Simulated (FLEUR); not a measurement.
```yaml
crystal:
  lattice:
    - [2.86106, 0.00000, 0.00000]
    - [0.00000, 2.86106, 0.00000]
    - [0.00000, 0.00000, 20.09960]
  atoms:
    - { symbol: Ti, position: [0.50000, 0.50000, 0.34827] }
    - { symbol: Ti, position: [0.50000, 0.50000, 0.55058] }
    - { symbol: Al, position: [0.00000, 0.00000, 0.44942] }
    - { symbol: Al, position: [0.00000, 0.00000, 0.65173] }
```

Level of theory: PBEsol, all-electron FLAPW (FLEUR, film geometry), scalar-relativistic valence.

The set-up and first iterations of a FLEUR log for a (001) slab of TiAl (cut from a parent of space group no. 123; 4 atoms in the cell):

```
      Welcome to FLEUR        (www.flapw.de)
      MaX-Release 8.1          (www.max-centre.eu)

 ========== k-point set info ==========
 Selected k-point list: default-1
 k-point list type: mesh
 8 x 8 x 1
 Number of k points: 15

 ------------Calculation Setup---------------------------
           1           3           5          15
 Number of basis functions:          769
 Iteration:     1   Distance:      11.06667343 me/bohr^3
 Iteration:     2   Distance:       9.39485995 me/bohr^3
 Iteration:     3   Distance:       7.04012317 me/bohr^3
 Iteration:     4   Distance:       6.54640190 me/bohr^3
 Iteration:     5   Distance:       3.78337920 me/bohr^3
```

Problem. How does the run end?

Solution. The run converged in 38 iterations. Its thresholds were met; that alone does not show that basis and mesh suffice. It ends on: free energy E − TS -59604.0298 eV; Fermi level (on the code's own zero) -4.30 eV; largest force (vector length) 0.651 eV/Å. The log goes on:

```
   [... 29 lines left out ...]
 Iteration:    35   Distance:       0.00005425 me/bohr^3
 Iteration:    36   Distance:       0.00003027 me/bohr^3
 Iteration:    37   Distance:       0.00003911 me/bohr^3
 Iteration:    38   Distance:       0.00000744 me/bohr^3
 Reset of history
 Run finished successfully
 Stop message:
   Structural relaxation: new displacements generated

[file out, last iteration]
             iter=     39
[...]
          vacuum :                            -0.0010736631
 9990nmzxy=  100
 9992nmzdiff=  153
 9992nmzdiff=  153
          vacuum :                            -0.0160657070
          total density-effective poten   -3.4915471014E+03
          vacuum :                            -0.0123335352
          total charge density-energy d   -1.1862234727E+02
 Updated energy parameters for spin:           1
[...]
 fermi energy and band-weighting factors:

[...]
FERMIE:
          first approx. to ef    (T=0)  :  -0.158119 htr   (energy of the highest occ. eigenvalue)
          number of occ. states  (T=0)  :        226
          first approx. to seigv (T=0)  : -28.904074 htr
          sum of weights of occ. states :  15.000000
          sum of semicore charge        :   0.000000 e
   [... lines left out ...]
FERHIS:  Fermi-Energy by histogram:
          bandgap                     :   0.000152 htr
          charge neutrality (T=0)     :   0.000000    (zero if the highest occ. eigenvalue is "entirely" occupied)
     EF_NEWTON:  Adjust Fermi-Energy by Newton-Method.
 Direct bandgap for spin            1 :    2.0886658922560919E-003  Htr
 ---->    free energy=                     -2190.4076948752 htr
   [... lines left out ...]
                       FX_TOT= 0.000000 FY_TOT= 0.000000 FZ_TOT= 0.012656
 TOTAL FORCE FOR ATOM TYPE=  2  X=  2.703   Y=  2.703   Z=  1.921
                       FX_TOT= 0.000000 FY_TOT= 0.000000 FZ_TOT= 0.007871
 TOTAL FORCE FOR ATOM TYPE=  3  X=  0.000   Y=  0.000   Z= -1.921
                       FX_TOT= 0.000000 FY_TOT= 0.000000 FZ_TOT=-0.008490
 TOTAL FORCE FOR ATOM TYPE=  4  X=  0.000   Y=  0.000   Z=  5.763
                       FX_TOT= 0.000000 FY_TOT= 0.000000 FZ_TOT=-0.011903
```

For comparison: a first run (DFT, PBE, all-electron FLAPW (FLEUR, film geometry), scalar-relativistic valence) was changed to give this one (xcFunctional: pbe → PBEs), and from it to this one the largest force goes from 0.494 to 0.651 eV/Å.

The starting cell comes from a database of computed structures (which also holds hypothetical and non-ambient phases and stackings), without a prior relaxation at this level. The slab is cut from that crystal, and its faces are unrelaxed. Its lattice was rescaled in the plane by a random factor within 2.5 % of one. Spin polarisation is off. Values depend on the basis (sphere radii, cutoffs, local orbitals), which need not be converged. The log's line on a gap gives a spacing of levels on this mesh, which the program prints for metals too.

FLEUR gives forces in its relaxation mode, with a further iteration, so its stop message speaks of a relaxation.

The run was DFT, PBEsol, all-electron FLAPW (FLEUR, film geometry), scalar-relativistic valence. Main settings of its input:

- Kmax: 4.1 1/bohr
- GmaxXC: 14.3 1/bohr
- xcFunctional: PBEs
- jspins: 1
- l_soc: F
- mode: hist
- fermiSmearingEnergy: 0.00183747 Htr
- mesh (inpgen div1-3): 8 8 1
- inpgen gamma flag: true
- Gmax: 14.3 1/bohr
- numbands: 0
- maxIterBroyd: 99
